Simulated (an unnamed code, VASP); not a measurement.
## SnGe2 in two plane-wave programs

One calculation is typed for both programs; each brings its own data sets. How far apart do they land? The cell is generated by rule, not measured, and may not be a known phase. The cell is taken from a series of runs on this material, whose earlier steps may have relaxed, scaled, displaced or heated it; both programs get it as it stands.

Program: the unnamed code. Level of theory: plane waves, with VASP 6.6.1 beside it; PBEsol. Results are calculated unless marked as measured.

The structure was built from a prototype and need not be the compound's stable phase.

**1. Starting point**

The structure is orthorhombic, space group Ccce (No. 68). Conventional cell: a = 8.409 Å, b = 8.409 Å, c = 11.892 Å, α = 90.00°, β = 90.00°, γ = 90.00°. Sn has 4 Ge at 2.57 to 2.64 Å nearest. Nearest to Ge lie 2 Sn at 2.64 Å. Nearest to Ge lie 2 Sn at 2.57 Å. Farther neighbours are not listed.

As a file:

```
Sn Ge
1.0
     5.94576    0.00000    0.00000
     0.00000    5.94576    0.00000
     0.00000    0.00000   11.89152
Sn Ge
4 8
Direct
  0.00000 0.00000 0.00000
  0.00000 0.00000 0.50000
  0.50000 0.50000 0.25000
  0.50000 0.50000 0.75000
  0.17864 0.32136 0.12500
  0.32136 0.17864 0.62500
  0.82136 0.67864 0.12500
  0.67864 0.82136 0.62500
  0.75000 0.25000 0.37500
  0.75000 0.25000 0.87500
  0.25000 0.75000 0.37500
  0.25000 0.75000 0.87500
```

**2. VASP: single point, PBEsol, pair 1**

A single point takes one fixed geometry, so differences don't come from the geometry; what else differs is listed under the comparison.

Lines of VASP's logs that name or quote its potential files are left out.

The input, INCAR:

```
SYSTEM = SnGe2
PREC = Accurate
ENCUT = 500
EDIFF = 1E-06
NELM = 120
ISMEAR = 1
SIGMA = 0.2
LREAL = .FALSE.
ALGO = Normal
GGA = PS
NBANDS = 104
LORBIT = 11
LWAVE = .FALSE.
LCHARG = .FALSE.
ISIF = 2
LASPH = .TRUE.
GGA_COMPAT = .FALSE.
KPAR = 2
```

The input, POSCAR:

```
SnGe2
1.0
    5.9457589544      0.0000000000      0.0000000000
    0.0000000000      5.9457589544      0.0000000000
    0.0000000000      0.0000000000     11.8915179088
Sn Ge
4 8
Direct
    0.0000000000      0.0000000000      0.0000000000
    0.0000000000      0.0000000000      0.5000000000
    0.5000000000      0.5000000000      0.2500000000
    0.5000000000      0.5000000000      0.7500000000
    0.1786442535      0.3213557465      0.1250000000
    0.3213557465      0.1786442535      0.6250000000
    0.8213557465      0.6786442535      0.1250000000
    0.6786442535      0.8213557465      0.6250000000
    0.7500000000      0.2500000000      0.3750000000
    0.7500000000      0.2500000000      0.8750000000
    0.2500000000      0.7500000000      0.3750000000
    0.2500000000      0.7500000000      0.8750000000
```

The input, KPOINTS:

```
Automatic mesh
0
Gamma
6 6 4
0 0 0
```

Potentials, in the order of the species: Sn_d and Ge_d (PBE family, release 64).

On the command line:

```sh
$ mpirun -np 2 vasp_std
```

Numbers of over 12 decimals in the logs are rounded to 6 here.

The log of the run:

```text
[banner, memory and clock lines left out]
running    2 mpi-ranks, on    1 nodes
 distrk:  each k-point on    1 cores,    2 groups
 distr:  one band on    1 cores,    1 groups

 POSCAR found type information on POSCAR SnGe
 POSCAR found :  2 types and      12 ions
|                                                                             |
|               ----> ADVICE to this user running VASP <----                  |
|                                                                             |
|     You enforced a specific xc type in the INCAR file but a different       |
|     [... a line on the potential file left out ...]
|     I HOPE YOU KNOW WHAT YOU ARE DOING!                                     |
|                                                                             |

 LDA part: xc-table for (Slater+PW92), standard interpolation
 POSCAR, INCAR and KPOINTS ok, starting setup
 FFT: planning ... GRIDC
 FFT: planning ... GRID_SOFT
 FFT: planning ... GRID
 WAVECAR not read
 entering main loop
       N       E                     dE             d eps       ncg     rms          rms(c)
DAV:   1     0.219469967996E+04    0.21947E+04   -0.75322E+04 10088   0.332E+03
DAV:   2     0.489750164923E+03   -0.17049E+04   -0.16344E+04  8112   0.104E+03
DAV:   3     0.119280838224E+02   -0.47782E+03   -0.46353E+03  8360   0.284E+02
DAV:   4    -0.426004569939E+02   -0.54529E+02   -0.52978E+02  9320   0.105E+02
DAV:   5    -0.450815831562E+02   -0.24811E+01   -0.24569E+01  8944   0.243E+01    0.659E+00
DAV:   6    -0.447801311375E+02    0.30145E+00   -0.11677E+00 11632   0.513E+00    0.334E+00
DAV:   7    -0.446268397447E+02    0.15329E+00   -0.34462E-01  9208   0.299E+00    0.552E-01
DAV:   8    -0.446299469545E+02   -0.31072E-02   -0.69319E-02  9520   0.172E+00    0.234E-01
DAV:   9    -0.446304148632E+02   -0.46791E-03   -0.72170E-03  9808   0.476E-01    0.123E-01
DAV:  10    -0.446306079751E+02   -0.19311E-03   -0.95215E-04 11440   0.160E-01    0.339E-02
DAV:  11    -0.446306413852E+02   -0.33410E-04   -0.14915E-04  8952   0.775E-02    0.131E-02
DAV:  12    -0.446306540950E+02   -0.12710E-04   -0.27174E-05  8816   0.245E-02    0.703E-03
DAV:  13    -0.446306606493E+02   -0.65543E-05   -0.88734E-06  6976   0.122E-02    0.292E-03
DAV:  14    -0.446306609273E+02   -0.27796E-06   -0.94919E-07  5816   0.596E-03
   1 F= -.44630661E+02 E0= -.44626968E+02  d E =-.110799E-01
```

Hardware: 2 MPI ranks of AMD EPYC 7R43 (Zen 3), shared host.

Parts of OUTCAR (step 2):

```text
ion  position               nearest neighbor table
   1  0.000  0.000  0.000-  10 2.57  12 2.57   5 2.64   7 2.64
   2  0.000  0.000  0.500-   9 2.57  11 2.57   6 2.64   8 2.64
   3  0.500  0.500  0.250-   9 2.57  11 2.57   5 2.64   7 2.64
   4  0.500  0.500  0.750-  10 2.57  12 2.57   6 2.64   8 2.64
   5  0.179  0.321  0.125-   1 2.64   3 2.64
   6  0.321  0.179  0.625-   2 2.64   4 2.64
   7  0.821  0.679  0.125-   1 2.64   3 2.64
   8  0.679  0.821  0.625-   2 2.64   4 2.64
   9  0.750  0.250  0.375-   2 2.57   3 2.57
  10  0.750  0.250  0.875-   1 2.57   4 2.57
  11  0.250  0.750  0.375-   2 2.57   3 2.57
  12  0.250  0.750  0.875-   1 2.57   4 2.57

  LATTYP: Found a simple tetragonal cell.
 ALAT       =     5.9457589544
 C/A-ratio  =     2.0000000000

 Subroutine GETGRP returns: Found  8 space group operations
 (whereof  2 operations were pure point group operations)

The static configuration has the point symmetry C_2 .
 The point group associated with its full space group is D_2h.

 Found     39 irreducible k-points:

   k-points           NKPTS =     39   k-points in BZ     NKDIM =     39   number of bands    NBANDS=    104

   dimension x,y,z NGX =    48 NGY =   48 NGZ =   90
   dimension x,y,z NGXF=    96 NGYF=   96 NGZF=  180

   ENCUT  =  500.0 eV  36.75 Ry    6.06 a.u.  10.84 10.84 21.68*2*pi/ulx,y,z

   NELECT =     168.0000    total number of electrons

 k-points in reciprocal lattice and weights: Automatic mesh
   0.00000000  0.00000000  0.00000000       0.007
   0.16666667  0.00000000  0.00000000       0.028
   0.33333333  0.00000000  0.00000000       0.028
   0.50000000  0.00000000  0.00000000       0.014
   0.16666667  0.16666667  0.00000000       0.014
  -0.16666667  0.16666667  0.00000000       0.014
   0.33333333  0.16666667  0.00000000       0.028
  -0.16666667  0.33333333  0.00000000       0.028
   0.50000000  0.16666667  0.00000000       0.028
[...]
0.50000000  0.33333333  0.50000000       0.028
   0.50000000  0.50000000  0.50000000       0.007

 average (electrostatic) potential at core
       1-104.2074       2-104.2074       3-104.2074       4-104.2074       5 -76.4080
       6 -76.4080       7 -76.4080       8 -76.4080       9 -76.4849      10 -76.4849
      11 -76.4849      12 -76.4849

 E-fermi :   2.6533

 k-point     1 :       0.0000    0.0000    0.0000
  band No.  band energies     occupation
    ...
     80       1.9490      2.00001
     81       2.0932      2.00054
     82       2.1613      2.00276
     83       2.1845      2.00451
     84       2.6259      1.22965
     85       2.7844      0.11327
     86       2.8242     -0.00536
     87       2.9016     -0.07083
     88       3.4252     -0.00000
     89       3.5861     -0.00000
    ...

 k-point     2 :       0.1667    0.0000    0.0000
  band No.  band energies     occupation
    ...
     81       1.8366      2.00000
     82       2.1326      2.00144
     83       2.1402      2.00172
     84       2.3110      2.03609
     85       2.5560      1.72522
     86       3.0682     -0.01248
     87       3.2400     -0.00027
     88       3.2442     -0.00024
     89       3.7175     -0.00000
     90       3.8133     -0.00000
    ...

 k-point     3 :       0.3333    0.0000    0.0000
  band No.  band energies     occupation
    ...
     81       1.5361      2.00000
     82       2.0172      2.00007
     83       2.1370      2.00160
     84       2.5899      1.50834
     85       2.6982      0.63082
     86       2.7574      0.23802
     87       3.0866     -0.00901
     88       3.4519     -0.00000
     89       3.7906     -0.00000
     90       3.9337     -0.00000
    ...

  Total       -3.8041319     -3.8041319     -2.8927924     -1.8352121      0.0000000      0.0000000
  in kB      -14.4982057    -14.4982057    -11.0249328     -6.9943114      0.0000000      0.0000000
  external PRESSURE =     -13.3404481 kB  Pullay stress =       0.0000000 kB

  energy-cutoff  :      500.00
  volume of cell :      420.39
      direct lattice vectors                 reciprocal lattice vectors
     5.945758954  0.000000000  0.000000000     0.168187107  0.000000000  0.000000000
     0.000000000  5.945758954  0.000000000     0.000000000  0.168187107  0.000000000
     0.000000000  0.000000000 11.891517909     0.000000000  0.000000000  0.084093554

 POSITION                                       TOTAL-FORCE (eV/Angst)
 -----------------------------------------------------------------------------------
      0.00000      0.00000      0.00000         0.000000     -0.000000      0.366039
      0.00000      0.00000      5.94576        -0.000000     -0.000000      0.366039
      2.97288      2.97288      2.97288         0.000000      0.000000     -0.366039
      2.97288      2.97288      8.91864         0.000000      0.000000     -0.366039
      1.06218      1.91070      1.48644        -0.994200      0.994200      0.000000
      1.91070      1.06218      7.43220         0.994200     -0.994200      0.000000
      4.88358      4.03506      1.48644         0.994200     -0.994200      0.000000
      4.03506      4.88358      7.43220        -0.994200      0.994200      0.000000
      4.45932      1.48644      4.45932         0.000000      0.000000      0.000000
      4.45932      1.48644     10.40508         0.000000      0.000000      0.000000
      1.48644      4.45932      4.45932         0.000000     -0.000000      0.000000
      1.48644      4.45932     10.40508         0.000000      0.000000      0.000000
 -----------------------------------------------------------------------------------
    total drift:                               -0.000000      0.000000     -0.000000

  FREE ENERGIE OF THE ION-ELECTRON SYSTEM (eV)
  ---------------------------------------------------
  free  energy   TOTEN  =       -44.6306609273 eV

  energy  without entropy=      -44.6195810147  energy(sigma->0) =      -44.62696762

 total charge
# of ion       s       p       d       tot
------------------------------------------
    1        1.208   1.137  10.013  12.358
    2        1.208   1.137  10.013  12.358
    3        1.208   1.137  10.013  12.358
    4        1.208   1.137  10.013  12.358
    5        1.247   0.926   9.983  12.156
    6        1.247   0.926   9.983  12.156
    7        1.247   0.926   9.983  12.156
    8        1.247   0.926   9.983  12.156
    9        1.246   0.949   9.980  12.175
   10        1.246   0.949   9.980  12.175
   11        1.246   0.949   9.980  12.175
   12        1.246   0.949   9.980  12.175
--------------------------------------------------
tot         14.802  12.048 119.905 146.755

[... 3 further parts left out ...]
```

The run ends at a pressure of -1.33 GPa, with forces up to 1.4 eV/Å.

**3. The unnamed code: single point, PBEsol, pair 1**

The unnamed code runs on its default PAW (the set named soft_2) files.

The same cell, functional, mesh and smearing now go to the unnamed code, which takes its cutoff from its data sets.

The input, input.yaml:

```yaml
crystal:
  lattice:
    - [5.9457589544, 0.0, 0.0]
    - [0.0, 5.9457589544, 0.0]
    - [0.0, 0.0, 11.8915179088]
  atoms:
    - { symbol: Sn, position: [0.0, 0.0, 0.0] }
    - { symbol: Sn, position: [0.0, 0.0, 0.5] }
    - { symbol: Sn, position: [0.5, 0.5, 0.25] }
    - { symbol: Sn, position: [0.5, 0.5, 0.75] }
    - { symbol: Ge, position: [0.1786442535, 0.3213557465, 0.125] }
    - { symbol: Ge, position: [0.3213557465, 0.1786442535, 0.625] }
    - { symbol: Ge, position: [0.8213557465, 0.6786442535, 0.125] }
    - { symbol: Ge, position: [0.6786442535, 0.8213557465, 0.625] }
    - { symbol: Ge, position: [0.75, 0.25, 0.375] }
    - { symbol: Ge, position: [0.75, 0.25, 0.875] }
    - { symbol: Ge, position: [0.25, 0.75, 0.375] }
    - { symbol: Ge, position: [0.25, 0.75, 0.875] }
kpoints:
  mp_grid: { grid: [6, 6, 4] }
hamiltonian:
  xc: pbesol
scf:
  occupations: { method: methfessel_paxton, width: 0.2 }
output:
  forces: true
  stress: true
  eigenvalues: true
```

On the command line:

```sh
$ dft run input.yaml --threads 8 --pin off --max-ram 14336MiB --backend cpu --events-out ev --progress --plain --runs-dir out
```

The log of the run:

```text
Engine: dft, aarch64-unknown-linux-gnu
Pseudopotentials: kind: paw
Pseudopotential: Sn, paw, valence charge 14, recommended cutoff 420 eV (normal), Sn.paw
Pseudopotential: Ge, paw, valence charge 14, recommended cutoff 420 eV (normal), Ge.paw
Functional definition: PBEsol
  exchange = pbesol_x
  correlation = pbesol_c
Crystal: 12 atoms, lattice volume = 420.390 Å³
Basis set: ecut = 420 eV, 8183 PW (Γ), exchange–correlation on 80×80×160 points (8 copies of the dense FFT grid, shifted against one another)
Bands: 101, of which v1, the nominal top of the filled ones, is band 84 counted from 1 (83 counted from 0)
Symmetry: 8 space group operations
Space group: Ccce (ITA 68), of the structure as read, at distance tolerance 7.5e-5 Å
k-points: 39 of 144
Non-local potential: Sn, projectors of the file, l = 0: 2, l = 1: 2, l = 2: 2, l = 3: 2
Non-local potential: Ge, projectors of the file, l = 0: 2, l = 1: 2, l = 2: 3, l = 3: 1
PAW form: soft (Blöchl's): semilocal exchange-correlation on the pseudo side does not see the compensation charge
PAW frozen core: Sn, regenerated for the run's functional, and the local potential with it (the file was generated under x = pbe(κ = 0.804, μ = 0.219515), c = pbe(β = 0.066725))
PAW frozen core: Ge, regenerated for the run's functional, and the local potential with it (the file was generated under x = pbe(κ = 0.804, μ = 0.219515), c = pbe(β = 0.066725))
PAW one-centre angular grid: Sn, 590 points (default); XC on 64 Gauss nodes
PAW one-centre angular grid: Ge, 590 points (default); XC on 64 Gauss nodes
Initial density: superposition of atomic densities (neutral atoms: chi_scale 0, normalization atom), corrected by the library's trained network
Initial wavefunctions: pseudopotential atomic-orbital guess
Functional: x = pbesol(κ = 0.804, μ = 0.123457), c = pbesol(β = 0.046)
SCF iter   1: F=—  HF=-57815.206715 eV  |F-HF|=—  |Δ(HF+E_count)|=         —  Δρ=2.19e-3  dr2=2.40e-2  ethr=1.77e-3  ⟨swp⟩=6.3  Hψ=14528  notcnv=0
preconditioner: auto → LDOS  [metal: Δε(μ)=0.007 eV  Ē_g=6.790 eV  σ=0.200 eV  W_gap=0.03  n_scr=76 (ndim 8)  ℏωp=12.5 eV  f_vac=0.085  D(μ)=9.82/eV (n_scr^D=54)  β→1.0]
SCF iter   2: F=—  HF=-57815.196699 eV  |F-HF|=—  |Δ(HF+E_count)|=   1.00e-2  S|Δr|=    0.00e0  Δρ=7.90e-4  dr2=3.24e-3  ethr=1.43e-5  ⟨swp⟩=2.5  Hψ=8032  notcnv=0
SCF iter   3: F=—  HF=-57815.196575 eV  |F-HF|=—  |Δ(HF+E_count)|=   1.24e-4  S|Δr|=    0.00e0  Δρ=4.94e-4  dr2=1.33e-3  ethr=1.93e-6  ⟨swp⟩=2.0  Hψ=7006  notcnv=0
SCF iter   4: F=—  HF=-57815.196016 eV  |F-HF|=—  |Δ(HF+E_count)|=   5.58e-4  S|Δr|=    0.00e0  Δρ=1.74e-4  dr2=1.91e-4  ethr=7.92e-7  ⟨swp⟩=2.0  Hψ=6827  notcnv=0
SCF iter   5: F=—  HF=-57815.195979 eV  |F-HF|=—  |Δ(HF+E_count)|=   3.74e-5  S|Δr|=    0.00e0  Δρ=5.28e-5  dr2=1.49e-5  ethr=1.14e-7  ⟨swp⟩=2.0  Hψ=5432  notcnv=0
SCF iter   6: F=—  HF=-57815.196105 eV  |F-HF|=—  |Δ(HF+E_count)|=   1.26e-4  S|Δr|=    0.00e0  Δρ=1.44e-5  dr2=1.01e-6  ethr=8.89e-9  ⟨swp⟩=2.0  Hψ=7010  notcnv=0
SCF iter   7: F=—  HF=-57815.196105 eV  |F-HF|=—  |Δ(HF+E_count)|=   3.32e-7  S|Δr|=    0.00e0  Δρ=1.00e-5  dr2=3.52e-7  ethr=6.02e-10  ⟨swp⟩=3.0  Hψ=8411  notcnv=0
SCF iter   8: F=-57815.196105 eV  HF=-57815.196105 eV  |F-HF|=1.20e-8  |Δ(HF+E_count)|=   2.23e-7  S|Δr|=    0.00e0  Δρ=2.42e-6  dr2=2.31e-8  ethr=5.95e-11  ⟨swp⟩=9.0  Hψ=18654  notcnv=0
SCF 1 converged in 8 iterations: F = -57815.196105 eV  dr2 = 2.31e-8
  greatest PAW one-centre occupation: 0.998 electrons in one spin orbital (limit 2), on the Ge atom at site 10 (counted from 0), in its partial waves of l = 2
SCF converged after 8 iterations
Stability not checked: this state was not tested for a lower state beside it, because cold or Methfessel-Paxton smearing, or corrected tetrahedra, fill the levels in a way that the test cannot read (fill_not_monotonic; see scf.lower_state_search)
Free energy (F): -57815.196105 eV
Harris-Foulkes:  -57815.196105 eV  (|F-HF|=1.20e-8)
Internal energy: -57815.185031 eV  (E = F + TS)
E sigma→0 (E₀):  -57815.193336 eV
Entropy (-TS):   -0.011074 eV (-0.923 meV/atom)
Fermi energy:    4.915360 eV
--- Per-component energies (eV) ---
  E_band       = -2236.660314
  E_kinetic    = 1617.138430
  E_local      = -27501.372652  (includes V_loc(G=0)·N_el)
  E_nonlocal   = 3212.927795
  E_hartree    = 12598.440497
  E_xc         = -2101.225163
  E_vxc        = -884.052723  (∫ρ·V_xc dr)
  E_paw        = -32067.999070  (= ΣΔE_a)
  E_vpaw       = -3878.205532  (= ΣTr[D̂ρ^β])
  E_aug_tail   = 0.003071  (compensation charges beyond the density's cutoff)
  E_ewald      = -13581.580789
  E_core_change = 8.482849  (= ΣΔE_core)
  E_smearing   = -0.011074  (= −TS)
  E_closure    = 0.000000  (closes the sum)
  Σ components = -57815.196105   (vs F -57815.196105, Δ=0.00e0)
--- Forces (eV/Å), atoms counted from 1 ---
  atom   1  Sn     0.00000000     0.00000000     0.36884339
  atom   2  Sn     0.00000000     0.00000000     0.36884339
  atom   3  Sn     0.00000000     0.00000000    -0.36884339
  atom   4  Sn     0.00000000     0.00000000    -0.36884339
  atom   5  Ge    -0.99542707     0.99542707     0.00000000
  atom   6  Ge     0.99542707    -0.99542707     0.00000000
  atom   7  Ge     0.99542707    -0.99542707     0.00000000
  atom   8  Ge    -0.99542707     0.99542707     0.00000000
  atom   9  Ge     0.00000000     0.00000000     0.00000000
  atom  10  Ge     0.00000000     0.00000000    -0.00000000
  atom  11  Ge     0.00000000     0.00000000     0.00000000
  atom  12  Ge     0.00000000     0.00000000    -0.00000000
  max |Σ_I F_I| component: 3.33e-16 eV/Å
--- Stress (GPa, compression-positive) ---
       -1.357490      -0.704666       0.000000
       -0.704666      -1.357490       0.000000
        0.000000       0.000000      -1.017554
  P = ⅓ Tr σ = -1.2442 GPa (-12.442 kbar)
--- Band table (eV; the first three rows and the last of 39) ---
  k-point 0: bands = [... 80 lower, 4.3553, 4.4235, 4.4466, 4.8883, 5.0462, 5.0868, 5.1641, 5.6864, ... 13 higher]
  k-point 1: bands = [... 80 lower, 4.1314, 4.6440, 4.6471, 4.8942, 4.9357, 4.9740, 5.4014, 5.8172, ... 13 higher]
  k-point 2: bands = [... 80 lower, 4.3179, 4.3179, 4.8603, 4.8603, 4.9818, 4.9818, 5.6304, 5.6304, ... 13 higher]
  k-point 38: bands = [... 80 lower, 4.4514, 4.4514, 5.4210, 5.4210, 5.6752, 5.6752, 5.7659, 5.7659, ... 13 higher]
```

It took 23 s on 8 threads of Arm Neoverse N1, shared host; peak memory 2.6 GiB.

The run ends at a pressure of -1.24 GPa, with forces up to 1.4 eV/Å.

**4. Differences**

Known differences besides the potentials themselves: the cutoff is 420 eV in the unnamed code and 500 eV in VASP; the unnamed code makes its cores anew for this functional, VASP keeps those of its PBE data sets. Total energies have different zeros and are not compared.

Compared:

| quantity | unnamed code | VASP | difference |
| --- | --- | --- | --- |
| pressure (GPa) | -1.24 | -1.33 | +0.09 |

Forces on 8 of the 12 atoms, those with the largest forces and the largest differences (eV/Å; atoms numbered as in POSCAR):

| atom | unnamed code x, y, z | VASP x, y, z |
| --- | --- | --- |
| Sn1 | 0.000, 0.000, 0.369 | 0.000, 0.000, 0.366 |
| Sn2 | 0.000, 0.000, 0.369 | 0.000, 0.000, 0.366 |
| Sn3 | 0.000, 0.000, -0.369 | 0.000, 0.000, -0.366 |
| Sn4 | 0.000, 0.000, -0.369 | 0.000, 0.000, -0.366 |
| Ge5 | -0.995, 0.995, 0.000 | -0.994, 0.994, 0.000 |
| Ge6 | 0.995, -0.995, 0.000 | 0.994, -0.994, 0.000 |
| Ge7 | 0.995, -0.995, 0.000 | 0.994, -0.994, 0.000 |
| Ge8 | -0.995, 0.995, 0.000 | -0.994, 0.994, 0.000 |

The forces differ by 1.1 meV/Å r.m.s., which is 0.2 % of the r.m.s. force of 0.484 eV/Å (both taken over all components).

(Continued in part 2 of 2.)

[Lines on the potential files, build, host, timing and source positions are cut from VASP's logs without a mark.]

[Logs are printed without paths, hosts, clocks, repeated set-up lines and the standing remarks that a program may print on its own settings, such as how far it seeks lower states.]

[Hosts, paths, dates, database ids (printed as entryN), source tags and the programs' standing remarks are cut or masked in the printed files.]

[VASP runs that did not converge can be left out without a line of their own.]
